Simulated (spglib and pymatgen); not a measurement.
The cell below is in an arbitrary setting: basis, origin, orientation and order of atoms are not standard.

```cif
data_Mn10O16V2
_chemical_formula_sum 'Mn10 O16 V2'
_space_group_name_H-M_alt 'P 1'
_space_group_IT_number 1
_cell_length_a 5.40352
_cell_length_b 10.73893
_cell_length_c 12.31718
_cell_angle_alpha 64.961
_cell_angle_beta 125.126
_cell_angle_gamma 69.733
loop_
_space_group_symop_operation_xyz
  'x, y, z'
loop_
_atom_site_label
_atom_site_type_symbol
_atom_site_fract_x
_atom_site_fract_y
_atom_site_fract_z
_atom_site_occupancy
Mn1 Mn 0.06718 0.44012 0.02023 1
Mn2 Mn 0.29748 0.06302 0.13053 1
Mn3 Mn 0.30718 0.80672 0.38683 1
Mn4 Mn 0.82718 0.07352 0.65363 1
Mn5 Mn 0.06718 0.94012 0.52023 1
Mn6 Mn 0.07198 0.68772 0.77263 1
Mn7 Mn 0.06238 0.19252 0.26783 1
Mn8 Mn 0.32268 0.55042 0.64313 1
Mn9 Mn 0.83688 0.81722 0.90993 1
Mn10 Mn 0.81168 0.32982 0.39733 1
O1 O 0.93468 0.74712 0.32723 1
O2 O 0.24328 0.85212 0.97483 1
O3 O 0.15808 0.39472 0.43223 1
O4 O 0.61628 0.65962 0.68473 1
O5 O 0.89108 0.02812 0.06563 1
O6 O 0.97758 0.25642 0.83653 1
O7 O 0.39368 0.49572 0.07583 1
O8 O 0.19968 0.13312 0.71323 1
O9 O 0.67248 0.87022 0.45033 1
O10 O 0.51808 0.22062 0.35573 1
O11 O 0.72628 0.10462 0.23973 1
O12 O 0.74068 0.38452 0.96463 1
O13 O 0.15678 0.62382 0.20393 1
O14 O 0.40808 0.77562 0.80073 1
O15 O 0.97628 0.48552 0.60823 1
O16 O 0.46188 0.01002 0.59013 1
V1 V 0.26308 0.22662 0.80673 1
V2 V 0.87128 0.65362 0.23373 1
```

Q: What is the symmetry of this crystal? Give space group, standard cell and sites.

A: Monoclinic, point group 2/m, Pearson symbol mS56; the primitive cell holds 28 atoms. Sites, in one of the equivalent choices of origin:

Space group C2/m (No. 12); a = 19.468 Å, b = 6.187 Å, c = 5.404 Å, α = γ = 90.00°, β = 99.96°

```json
[
 {"atom": "Mn", "site": "4i", "symmetry": "m", "x": "0.3666", "y": "0.0000", "z": "0.2400"},
 {"atom": "Mn", "site": "4h", "symmetry": "2", "x": "0.5000", "y": "0.2524", "z": "0.5000"},
 {"atom": "Mn", "site": "8j", "symmetry": "1", "x": "0.1334", "y": "0.2437", "z": "0.2571"},
 {"atom": "Mn", "site": "2a", "symmetry": "2/m", "x": "0.0000", "y": "0.0000", "z": "0.0000"},
 {"atom": "Mn", "site": "2b", "symmetry": "2/m", "x": "0.0000", "y": "0.5000", "z": "0.0000"},
 {"atom": "V", "site": "4i", "symmetry": "m", "x": "0.2865", "y": "0.5000", "z": "0.1959"},
 {"atom": "O", "site": "8j", "symmetry": "1", "x": "0.3167", "y": "0.2713", "z": "0.3665"},
 {"atom": "O", "site": "8j", "symmetry": "1", "x": "0.4420", "y": "0.2225", "z": "0.1041"},
 {"atom": "O", "site": "4i", "symmetry": "m", "x": "0.0699", "y": "0.5000", "z": "0.3947"},
 {"atom": "O", "site": "4i", "symmetry": "m", "x": "0.0556", "y": "0.0000", "z": "0.3265"},
 {"atom": "O", "site": "4i", "symmetry": "m", "x": "0.1837", "y": "0.0000", "z": "0.0896"},
 {"atom": "O", "site": "4i", "symmetry": "m", "x": "0.6930", "y": "0.0000", "z": "0.1325"}
]
```

Structure: Materials Project mp-1193782, relaxed with DFT. (spglib and pymatgen; tolerance 0.01 Å.)
